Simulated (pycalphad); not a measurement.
CALPHAD calculation (pycalphad, COST 507 light-alloy database (1999)), 1 atm. The database dates from 1999; later assessments differ in places, in temperatures and in the compounds included. Phase fractions are per mole of atoms. Kinetics are ignored, which matters at the lower temperatures.

Q: Give the equilibrium state of Zn-10.8Al (at.%) at 37 °C.

A: hcp (Zn), fraction 0.891, with 0.02 Al at.%; fcc, fraction 0.109, with 99.32 Al at.%.
